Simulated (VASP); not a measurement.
# Hg2Te with PBEsol + D3: from relaxation to properties, part 2 of 5

Aim: relax Hg2Te, then compute properties on the relaxed cell. The cell is invented: other elements were put on sites of a known structure type. It may not be a known or stable phase.

VASP 6.6.1; PBEsol with D3; plane waves and PAW (Hg, Te); invented cell.

Still holding for the runs below: The k-mesh is coarse for a metal.

So far. Step 2 (Rough relaxation of the start cell): It ends with a largest force of 0.014 eV/Å and a pressure of 0.15 GPa.

The database entry behind the starting cell has ideal inner coordinates that were not refined, so it need not match the best structure at ambient conditions.

### 3. Relaxing cell and atoms (PBEsol + D3)

Properties are meant for the cell that this level of theory prefers, so cell and atoms are relaxed first (ISIF = 3) until forces and stress are small; EDIFFG sets the threshold.

Input file INCAR:

```
SYSTEM = Hg2Te
PREC = Accurate
ENCUT = 400
EDIFF = 1E-06
NELM = 100
ISMEAR = 1
SIGMA = 0.2
LREAL = .FALSE.
ALGO = Normal
GGA = PS
IVDW = 11
NBANDS = 21
LORBIT = 11
LWAVE = .FALSE.
LCHARG = .FALSE.
IBRION = 2
NSW = 60
ISIF = 3
EDIFFG = -0.01
```

Input file POSCAR:

```
Hg2Te
1.0
    4.3897021562      0.0000000000      0.0000000000
   -2.1948510781      3.8015935901      0.0000000000
    0.0000000000      0.0000000000      4.5452721513
Hg Te
2 1
Direct
    0.3333333300      0.6666666700      0.3388012750
    0.6666666700      0.3333333300      0.6611987250
    0.0000000000      0.0000000000      0.0000000000
```

Input file KPOINTS:

```
Automatic mesh
0
Gamma
6 6 5
0 0 0
```

Potentials, in the order of the species: Hg and Te (PBE family, release 64).

Launch:

```console
$ mpirun -np 1 vasp_std
```

The log of the run:

```text
[banner, memory and clock lines left out]
running    1 mpi-ranks, on    1 nodes
 distrk:  each k-point on    1 cores,    1 groups
 distr:  one band on    1 cores,    1 groups

 POSCAR found type information on POSCAR HgTe
 POSCAR found :  2 types and       3 ions
 [... a notice as in an earlier step ...]

 LDA part: xc-table for (Slater+PW92), standard interpolation
 POSCAR, INCAR and KPOINTS ok, starting setup
 FFT: planning ... GRIDC
 FFT: planning ... GRID_SOFT
 FFT: planning ... GRID
 WAVECAR not read
 entering main loop
       N       E                     dE             d eps       ncg     rms          rms(c)
DAV:   1     0.176867992555E+03    0.17687E+03   -0.12175E+04  1134   0.105E+03
DAV:   2     0.997031313534E+00   -0.17587E+03   -0.16816E+03  1259   0.292E+02
DAV:   3    -0.491182351415E+01   -0.59089E+01   -0.58585E+01  1297   0.550E+01
DAV:   4    -0.494627668170E+01   -0.34453E-01   -0.34437E-01  1279   0.399E+00
DAV:   5    -0.494659208860E+01   -0.31541E-03   -0.31539E-03  1309   0.418E-01    0.105E+01
DAV:   6    -0.462786717311E+01    0.31872E+00   -0.86010E-01  1399   0.100E+01    0.763E+00
DAV:   7    -0.462008653672E+01    0.77806E-02   -0.13799E-01  1284   0.226E+00    0.254E+00
DAV:   8    -0.461696475608E+01    0.31218E-02   -0.14744E-02  1249   0.127E+00    0.554E-01
DAV:   9    -0.461666303421E+01    0.30172E-03   -0.17336E-03  1289   0.396E-01    0.528E-02
DAV:  10    -0.461667034305E+01   -0.73088E-05   -0.92715E-05  1314   0.102E-01    0.274E-02
DAV:  11    -0.461667515742E+01   -0.48144E-05   -0.12404E-05  1308   0.334E-02    0.191E-02
DAV:  12    -0.461667497230E+01    0.18512E-06   -0.31419E-06  1030   0.195E-02
   1 F= -.57071434E+01 E0= -.57062019E+01  d E =-.570714E+01
 curvature:   0.00 expect dE= 0.000E+00 dE for cont linesearch  0.000E+00
 trial: gam= 0.00000 g(F)=  0.154E-04 g(S)=  0.931E-02 ort = 0.000E+00 (trialstep = 0.100E+01)
 search vector abs. value=  0.933E-02
 bond charge predicted
       N       E                     dE             d eps       ncg     rms          rms(c)
DAV:   1    -0.472739438031E+01   -0.11072E+00   -0.21339E+00  1239   0.142E+01    0.228E+00
DAV:   2    -0.464945309517E+01    0.77941E-01   -0.20655E-01  1219   0.533E+00    0.784E-01
DAV:   3    -0.464160214147E+01    0.78510E-02   -0.16736E-02  1269   0.112E+00    0.702E-01
DAV:   4    -0.463985680306E+01    0.17453E-02   -0.26840E-03  1194   0.368E-01    0.904E-02
DAV:   5    -0.463976136621E+01    0.95437E-04   -0.39084E-04  1264   0.197E-01    0.114E-01
DAV:   6    -0.463978021703E+01   -0.18851E-04   -0.72810E-05  1264   0.936E-02    0.541E-02
DAV:   7    -0.463975868194E+01    0.21535E-04   -0.83005E-05  1367   0.102E-01    0.285E-02
DAV:   8    -0.463975917141E+01   -0.48948E-06   -0.74539E-06  1219   0.199E-02
   2 F= -.57119550E+01 E0= -.57109971E+01  d E =-.481158E-02
[... from here on, the cycles between the ionic steps are left out ...]
   3 F= -.57119690E+01 E0= -.57110118E+01  d E =-.482557E-02
   4 F= -.57162287E+01 E0= -.57153221E+01  d E =-.425975E-02
   5 F= -.57241101E+01 E0= -.57230035E+01  d E =-.121411E-01
   6 F= -.57264854E+01 E0= -.57257803E+01  d E =-.145164E-01
   7 F= -.57274079E+01 E0= -.57264723E+01  d E =-.154389E-01
   8 F= -.57278393E+01 E0= -.57271798E+01  d E =-.158703E-01
   9 F= -.57277653E+01 E0= -.57271803E+01  d E =0.740183E-04
  10 F= -.57291357E+01 E0= -.57286079E+01  d E =-.129640E-02
  11 F= -.57291340E+01 E0= -.57286078E+01  d E =-.129467E-02
  12 F= -.57292716E+01 E0= -.57287440E+01  d E =-.137623E-03
  13 F= -.57292836E+01 E0= -.57287526E+01  d E =-.149618E-03
  14 F= -.57292852E+01 E0= -.57287425E+01  d E =-.151211E-03
  15 F= -.57292878E+01 E0= -.57287520E+01  d E =-.153818E-03
  16 F= -.57293096E+01 E0= -.57287821E+01  d E =-.217683E-04
  17 F= -.57293102E+01 E0= -.57287801E+01  d E =-.224491E-04
 curvature:  -0.74 expect dE=-0.281E-04 dE for cont linesearch -0.385E-06
 trial: gam= 1.20435 g(F)=  0.102E-04 g(S)=  0.276E-04 ort =-0.451E-05 (trialstep = 0.709E+00)
 search vector abs. value=  0.839E-04
 bond charge predicted
       N       E                     dE             d eps       ncg     rms          rms(c)
DAV:   1    -0.465339143842E+01   -0.12188E-03   -0.93017E-03  1204   0.620E-01    0.391E-02
DAV:   2    -0.465335948116E+01    0.31957E-04   -0.44303E-05  1214   0.718E-02    0.219E-02
DAV:   3    -0.465334345081E+01    0.16030E-04   -0.18115E-05  1259   0.419E-02    0.570E-03
DAV:   4    -0.465334340938E+01    0.41430E-07   -0.31396E-06  1061   0.164E-02
  18 F= -.57293191E+01 E0= -.57287945E+01  d E =-.883965E-05
 trial-energy change:   -0.000009  1 .order   -0.000019   -0.000023   -0.000016
 step:   2.3716(harm=  2.3716)  dis= 0.00191  next Energy=    -5.729349 (dE=-0.383E-04)
 reached required accuracy - stopping structural energy minimisation
```

The job ended after 3.6 min (1 MPI rank of Intel Xeon 6975P-C (Granite Rapids), shared host; peak memory 0.19 GiB).

Parts of OUTCAR (step 3):

```text
  LATTYP: Found a hexagonal cell.
 ALAT       =     4.3897021562
 C/A-ratio  =     1.0354397610

The static configuration has the point symmetry D_3d.

 Found     27 irreducible k-points:

   k-points           NKPTS =     27   k-points in BZ     NKDIM =     27   number of bands    NBANDS=     21

   dimension x,y,z NGX =    30 NGY =   30 NGZ =   30
   dimension x,y,z NGXF=    60 NGYF=   60 NGZF=   60

   ENCUT  =  400.0 eV  29.40 Ry    5.42 a.u.   7.16  7.16  7.41*2*pi/ulx,y,z

   NELECT =      30.0000    total number of electrons

 Edisp (eV)   -1.07604

 E-fermi :   4.1877

 k-point     1 :       0.0000    0.0000    0.0000
  band No.  band energies     occupation
    ...
     11      -2.0825      2.00000
     12      -0.6177      2.00000
     13       0.5259      2.00000
     14       4.2042      0.86088
     15       4.2042      0.86088
     16       7.4767     -0.00000
     17       8.1549     -0.00000
     18       8.1549     -0.00000
     19       8.6929      0.00000
     20      12.0014      0.00000
    ...

 k-point     2 :       0.1667    0.0000    0.0000
  band No.  band energies     occupation
    ...
     11      -2.0391      2.00000
     12      -0.1197      2.00000
     13       0.8025      2.00000
     14       2.9601      2.00000
     15       3.5975      2.00025
     16       6.0926     -0.00000
     17       8.6976      0.00000
     18       8.9249      0.00000
     19       9.8010      0.00000
     20      12.0065      0.00000
    ...

 Edisp (eV)   -1.07598

  Total       0.01735     0.01735     0.00409    -0.00000    -0.00000     0.00000
  in kB       0.36313     0.36313     0.08561    -0.00000    -0.00000     0.00000
  external pressure =        0.27 kB  Pullay stress =        0.00 kB

  energy-cutoff  :      400.00
  volume of cell :       76.56
      direct lattice vectors                 reciprocal lattice vectors
     4.221934710  0.000000000  0.000000000     0.236858234  0.136750165  0.000000000
    -2.110967355  3.656302719  0.000000000    -0.000000000  0.273500330  0.000000000
    -0.000000000 -0.000000000  4.959350093    -0.000000000 -0.000000000  0.201639324

 POSITION                                       TOTAL-FORCE (eV/Angst)
 -----------------------------------------------------------------------------------
     -0.00000      2.43754      1.67022        -0.000000     -0.000000      0.006981
      2.11097      1.21877      3.28913         0.000000      0.000000     -0.006981
      0.00000      0.00000      0.00000         0.000000     -0.000000      0.000000
 -----------------------------------------------------------------------------------
    total drift:                                0.000000      0.000000     -0.000000

  FREE ENERGIE OF THE ION-ELECTRON SYSTEM (eV)
  ---------------------------------------------------
  free  energy   TOTEN  =        -5.7293190825 eV

  energy  without entropy=       -5.7277452856  energy(sigma->0) =       -5.72879448

 total charge
# of ion       s       p       d       tot
------------------------------------------
    1        0.827   0.338   9.321  10.486
    2        0.827   0.338   9.321  10.486
    3        1.400   1.906   0.043   3.350
--------------------------------------------------
tot          3.054   2.583  18.685  24.322

[... 2 parts as in an earlier step ...]

[... 7 further parts left out ...]
```

Step by step:

```csv
step,energy less that of the first step (eV),largest force (eV/Å),pressure (GPa),volume (Å³)
1,0.0000,0.0126,0.72,75.85
2,-0.0048,0.0275,-0.36,77.10
3,-0.0048,0.0283,-0.40,77.17
4,-0.0091,0.0144,-0.32,77.06
5,-0.0170,0.0201,-0.02,76.71
6,-0.0193,0.0702,0.73,75.78
7,-0.0203,0.0486,0.35,76.27
8,-0.0207,0.0561,0.48,76.11
9,-0.0206,0.0072,-0.55,77.28
10,-0.0220,0.0313,-0.03,76.70
11,-0.0220,0.0307,-0.07,76.72
12,-0.0221,0.0166,-0.02,76.66
13,-0.0221,0.0132,-0.03,76.65
14,-0.0221,0.0064,-0.01,76.62
15,-0.0221,0.0100,-0.04,76.63
16,-0.0222,0.0104,0.05,76.54
17,-0.0222,0.0103,0.05,76.55
18,-0.0222,0.0070,0.03,76.56
```

```csv
"conventional cell, symmetrised",before,after,change
a (Å),4.390,4.222,-3.8 %
b (Å),4.390,4.222,-3.8 %
c (Å),4.545,4.959,+9.1 %
volume (Å³/atom),25.28,25.52,+0.9 %
```

The atoms that moved most (Å, as changes of fractional coordinates times the final cell):

| atom | dx | dy | dz | length |
| --- | --- | --- | --- | --- |
| Hg1 | 0.000 | 0.000 | -0.010 | 0.010 |
| Hg2 | 0.000 | 0.000 | 0.010 | 0.010 |

Final coordinates:

```cif
data_structure
_symmetry_space_group_name_H-M 'P 1'
_symmetry_Int_Tables_number 1
_cell_length_a 4.2219
_cell_length_b 4.2219
_cell_length_c 4.9594
_cell_angle_alpha 90.000
_cell_angle_beta 90.000
_cell_angle_gamma 120.000
_cell_volume 76.56
loop_
_atom_site_label
_atom_site_type_symbol
_atom_site_fract_x
_atom_site_fract_y
_atom_site_fract_z
_atom_site_occupancy
Hg1 Hg 0.33333 0.66667 0.33678 1
Hg2 Hg 0.66667 0.33333 0.66322 1
Te3 Te 0.00000 0.00000 0.00000 1
```

Numbers from this step:

| Quantity | Value |
| --- | --- |
| irreducible k-points | 27 |
| free energy (TOTEN) | -5.729 eV |
| energy at zero smearing | -5.729 eV |
| Fermi energy | 4.188 eV |
| pressure | 0.02706 GPa |
| SCF cycles over all ionic steps | 111 |

It ends with a largest force of 0.007 eV/Å and a pressure of 0.03 GPa.

### 4. Single point with fields (PBEsol + D3)

A single point on the relaxed cell gives a clean self-consistent state, with density, ELF and potential written out.

Changes to INCAR since step 3:

```diff
@@ -14,6 +14,5 @@
 LWAVE = .FALSE.
-LCHARG = .FALSE.
-IBRION = 2
-NSW = 60
-ISIF = 3
-EDIFFG = -0.01
+LCHARG = .TRUE.
+ISIF = 2
+LELF = .TRUE.
+LVHAR = .TRUE.
```

Input file POSCAR:

```
Hg2Te
1.0
    4.2219347103      0.0000000000      0.0000000000
   -2.1109673552      3.6563027191      0.0000000000
    0.0000000000      0.0000000000      4.9593500930
Hg Te
2 1
Direct
    0.3333333300      0.6666666700      0.3367818581
    0.6666666700      0.3333333300      0.6632181419
    0.0000000000      0.0000000000      0.0000000000
```

KPOINTS is that of step 3.

Launch:

```console
$ mpirun -np 1 vasp_std
```

The log of the run:

```text
[... set-up lines as in an earlier step ...]
 entering main loop
       N       E                     dE             d eps       ncg     rms          rms(c)
DAV:   1     0.175350550475E+03    0.17535E+03   -0.12066E+04  1134   0.104E+03
DAV:   2     0.776232391330E+00   -0.17457E+03   -0.16734E+03  1234   0.292E+02
DAV:   3    -0.499539732954E+01   -0.57716E+01   -0.57261E+01  1317   0.546E+01
DAV:   4    -0.502801243363E+01   -0.32615E-01   -0.32607E-01  1227   0.393E+00
DAV:   5    -0.502833752119E+01   -0.32509E-03   -0.32508E-03  1339   0.427E-01    0.103E+01
DAV:   6    -0.467132051588E+01    0.35702E+00   -0.92508E-01  1365   0.104E+01    0.748E+00
DAV:   7    -0.466220701738E+01    0.91135E-02   -0.17033E-01  1299   0.251E+00    0.254E+00
DAV:   8    -0.465863747505E+01    0.35695E-02   -0.22509E-02  1232   0.154E+00    0.594E-01
DAV:   9    -0.465817343358E+01    0.46404E-03   -0.30761E-03  1299   0.547E-01    0.763E-02
DAV:  10    -0.465815620800E+01    0.17226E-04   -0.21053E-04  1299   0.164E-01    0.347E-02
DAV:  11    -0.465816320713E+01   -0.69991E-05   -0.36454E-05  1338   0.482E-02    0.314E-02
DAV:  12    -0.465816132577E+01    0.18814E-05   -0.67809E-06  1252   0.266E-02    0.132E-02
DAV:  13    -0.465816125193E+01    0.73847E-07   -0.94216E-07   743   0.633E-03
   1 F= -.57341369E+01 E0= -.57336118E+01  d E =-.157540E-02
```

Wall time 23 s (1 MPI rank); peak memory 0.18 GiB.

OUTCAR, selected parts (step 4):

```text
  LATTYP: Found a hexagonal cell.
 ALAT       =     4.2219347103
 C/A-ratio  =     1.1746629054

The static configuration has the point symmetry D_3d.

 Found     27 irreducible k-points:

   dimension x,y,z NGX =    28 NGY =   28 NGZ =   32
   dimension x,y,z NGXF=    56 NGYF=   56 NGZF=   64

   ENCUT  =  400.0 eV  29.40 Ry    5.42 a.u.   6.88  6.88  8.09*2*pi/ulx,y,z

   NELECT =      30.0000    total number of electrons

 E-fermi :   4.1877

 k-point     1 :       0.0000    0.0000    0.0000
  band No.  band energies     occupation
    ...
     11      -2.0831      2.00000
     12      -0.6174      2.00000
     13       0.5262      2.00000
     14       4.2042      0.86116
     15       4.2042      0.86116
     16       7.4765     -0.00000
     17       8.1549     -0.00000
     18       8.1549     -0.00000
     19       8.6929      0.00000
     20      12.0013      0.00000
    ...

 k-point     2 :       0.1667    0.0000    0.0000
  band No.  band energies     occupation
    ...
     11      -2.0397      2.00000
     12      -0.1196      2.00000
     13       0.8027      2.00000
     14       2.9601      2.00000
     15       3.5975      2.00025
     16       6.0926     -0.00000
     17       8.6975      0.00000
     18       8.9249      0.00000
     19       9.8011      0.00000
     20      12.0065      0.00000
    ...

 Edisp (eV)   -1.07598

  Total       0.01694     0.01694     0.11524    -0.00000    -0.00000     0.00000
  in kB       0.35443     0.35443     2.41185    -0.00000    -0.00000     0.00000
  external pressure =        1.04 kB  Pullay stress =        0.00 kB

  energy-cutoff  :      400.00
  volume of cell :       76.56
      direct lattice vectors                 reciprocal lattice vectors
     4.221934710  0.000000000  0.000000000     0.236858234  0.136750165  0.000000000
    -2.110967355  3.656302719  0.000000000     0.000000000  0.273500330  0.000000000
     0.000000000  0.000000000  4.959350093     0.000000000  0.000000000  0.201639324

 POSITION                                       TOTAL-FORCE (eV/Angst)
 -----------------------------------------------------------------------------------
     -0.00000      2.43754      1.67022         0.000000     -0.000000      0.006585
      2.11097      1.21877      3.28913        -0.000000      0.000000     -0.006585
      0.00000      0.00000      0.00000        -0.000000      0.000000      0.000000
 -----------------------------------------------------------------------------------
    total drift:                                0.000000     -0.000000      0.000000

  FREE ENERGIE OF THE ION-ELECTRON SYSTEM (eV)
  ---------------------------------------------------
  free  energy   TOTEN  =        -5.7341369251 eV

  energy  without entropy=       -5.7325615264  energy(sigma->0) =       -5.73361179

 total charge
# of ion       s       p       d       tot
------------------------------------------
    1        0.827   0.338   9.322  10.487
    2        0.827   0.338   9.322  10.487
    3        1.400   1.906   0.043   3.350
--------------------------------------------------
tot          3.054   2.583  18.686  24.323

[... 2 parts as in an earlier step ...]

[... 7 further parts left out ...]
```

This step gave:

```
SCF cycles              : 13
free energy (TOTEN)     : -5.734 eV
energy at zero smearing : -5.734 eV
pressure                : 0.1040 GPa
```

Valence electrons inside each PAW sphere by angular momentum. Sphere charges, by row:

```
atom  s (e)  p (e)  d (e)  tot (e)
 Hg1  0.827  0.338  9.322    10.49
 Hg2  0.827  0.338  9.322    10.49
 Te3    1.4  1.906  0.043     3.35
```

Valence density in the ac plane at fractional y = 0.000, with atoms of Te within 0.2 Å of it. It is the smooth field of the valence electrons, not physical close to the nuclei.

Values in e/Å³, 16 rows by 14 columns, each cell a mean:
```
-0.13  0.15  0.48  0.45  0.27  0.14  0.09  0.08  0.10  0.18  0.34  0.50  0.38  0.04
 0.32  0.43  0.50  0.39  0.24  0.14  0.11  0.10  0.11  0.17  0.29  0.45  0.49  0.38
 0.47  0.46  0.39  0.28  0.19  0.15  0.14  0.14  0.14  0.16  0.22  0.32  0.42  0.47
 0.30  0.28  0.23  0.19  0.17  0.17  0.20  0.21  0.19  0.17  0.17  0.20  0.25  0.29
 0.14  0.14  0.13  0.13  0.15  0.20  0.26  0.28  0.24  0.18  0.14  0.13  0.13  0.14
 0.07  0.07  0.08  0.10  0.14  0.21  0.28  0.30  0.26  0.18  0.12  0.09  0.07  0.07
 0.04  0.04  0.05  0.08  0.13  0.20  0.26  0.28  0.24  0.17  0.11  0.07  0.05  0.04
 0.03  0.03  0.05  0.07  0.12  0.19  0.24  0.26  0.23  0.16  0.10  0.06  0.04  0.03
 0.03  0.04  0.05  0.08  0.12  0.19  0.25  0.27  0.23  0.16  0.10  0.07  0.04  0.04
 0.05  0.06  0.07  0.09  0.13  0.21  0.27  0.30  0.25  0.18  0.12  0.08  0.06  0.06
 0.11  0.11  0.10  0.11  0.15  0.21  0.27  0.29  0.25  0.18  0.13  0.11  0.10  0.11
 0.24  0.22  0.19  0.16  0.16  0.19  0.22  0.23  0.21  0.17  0.16  0.17  0.20  0.23
 0.43  0.40  0.33  0.24  0.18  0.16  0.16  0.16  0.16  0.16  0.20  0.27  0.37  0.42
 0.44  0.49  0.48  0.35  0.22  0.14  0.12  0.11  0.12  0.17  0.26  0.40  0.50  0.47
 0.02  0.25  0.50  0.44  0.26  0.14  0.09  0.08  0.10  0.18  0.32  0.49  0.43  0.16
-0.35  0.01  0.45  0.47  0.28  0.14  0.09  0.07  0.10  0.18  0.35  0.51  0.31 -0.14
```
Columns run along a (4.2 Å), rows up along c (5.0 Å). Atoms in or near the plane, at fractional coordinates: Te at (0.00, 0.00).

Electrostatic potential energy in the ac plane at fractional y = 0.000, with atoms of Te within 0.2 Å of it. With pseudopotentials it is smooth inside the atoms' cores, unlike the true potential.

Values in eV, 16 rows by 14 columns, each cell a mean:
```
-90 -86 -58 -19  -2   2   3   3   3   1  -6 -32 -72 -89
-77 -66 -36 -10  -1   2   3   3   2   1  -3 -16 -49 -71
-34 -25 -10  -2   1   2   1   1   2   1   0  -4 -15 -29
 -6  -4  -1   1   1   1   0   0   0   1   1   0  -2  -5
  1   1   2   2   2   0  -1  -2  -1   1   2   2   2   1
  3   3   3   3   2   0  -1  -2  -1   1   2   3   3   3
  4   4   4   3   2   1  -1  -1   0   1   2   3   4   4
  4   4   4   3   2   1   0   0   0   1   3   3   4   4
  4   4   4   3   2   1   0  -1   0   1   3   3   4   4
  4   4   3   3   2   0  -1  -2  -1   1   2   3   4   4
  2   2   3   2   2   0  -1  -2  -1   1   2   3   2   2
 -2  -1   0   1   1   1   0  -1   0   1   2   1   0  -2
-21 -15  -6  -1   1   1   1   1   1   1   0  -2  -9 -18
-62 -51 -24  -6   0   2   2   2   2   1  -2 -10 -35 -56
-89 -82 -53 -16  -2   2   3   3   3   1  -5 -27 -67 -86
-90 -89 -65 -23  -3   2   3   3   3   0  -7 -37 -78 -90
```
Columns run along a (4.2 Å; values clipped at the 3rd and 97th percentile), rows up along c (5.0 Å). Atoms in or near the plane, at fractional coordinates: Te at (0.00, 0.00).

ELF in the ac plane at fractional y = 0.000, with atoms of Te within 0.2 Å of it. It is the smooth field of the valence electrons, not physical close to the nuclei.

Values, 16 rows by 14 columns, each cell a mean:
```
0.63 0.73 0.83 0.82 0.69 0.35 0.14 0.10 0.19 0.49 0.75 0.84 0.80 0.69
0.76 0.80 0.83 0.78 0.58 0.28 0.16 0.14 0.18 0.38 0.67 0.82 0.83 0.78
0.81 0.81 0.78 0.63 0.39 0.23 0.20 0.20 0.21 0.27 0.48 0.70 0.80 0.81
0.72 0.69 0.59 0.41 0.26 0.23 0.25 0.26 0.24 0.23 0.30 0.47 0.64 0.70
0.46 0.41 0.31 0.23 0.22 0.25 0.28 0.30 0.27 0.23 0.21 0.25 0.35 0.43
0.16 0.15 0.14 0.16 0.21 0.25 0.28 0.29 0.27 0.23 0.19 0.14 0.14 0.16
0.05 0.06 0.08 0.13 0.19 0.23 0.25 0.26 0.25 0.22 0.17 0.11 0.07 0.05
0.03 0.03 0.07 0.12 0.17 0.22 0.23 0.24 0.23 0.20 0.15 0.10 0.05 0.03
0.03 0.04 0.07 0.12 0.18 0.22 0.24 0.25 0.24 0.21 0.16 0.10 0.06 0.04
0.11 0.11 0.11 0.15 0.20 0.25 0.27 0.28 0.27 0.23 0.18 0.13 0.11 0.11
0.33 0.30 0.23 0.19 0.21 0.25 0.29 0.30 0.28 0.23 0.20 0.20 0.25 0.31
0.65 0.61 0.49 0.33 0.24 0.23 0.26 0.28 0.25 0.23 0.26 0.38 0.55 0.63
0.79 0.78 0.73 0.56 0.34 0.23 0.22 0.22 0.22 0.25 0.41 0.63 0.76 0.79
0.79 0.82 0.82 0.74 0.51 0.26 0.17 0.16 0.19 0.33 0.60 0.79 0.83 0.81
0.67 0.75 0.83 0.82 0.66 0.33 0.14 0.11 0.19 0.46 0.74 0.84 0.81 0.72
0.56 0.69 0.82 0.83 0.71 0.38 0.14 0.09 0.20 0.52 0.77 0.84 0.78 0.64
```
Columns run along a (4.2 Å), rows up along c (5.0 Å). Atoms in or near the plane, at fractional coordinates: Te at (0.00, 0.00).

In this run the pressure is 0.10 GPa, small enough to go on.

[end of part 2 of 5]

[Lines on the potential files, build, host, timing and source positions are cut from VASP's logs without a mark.]

[Logs are printed without paths, hosts, clocks, repeated set-up lines and the standing remarks that a program may print on its own settings, such as how far it seeks lower states.]

[Hosts, paths, dates, database ids (printed as entryN), source tags and the programs' standing remarks are cut or masked in the printed files.]

[A measured line is paired with the nearest computed mode of its activity, which favours agreement.]

[In band tables of VASP the shares of atoms and orbitals are scaled to a sum of 1 inside the atoms' spheres.]
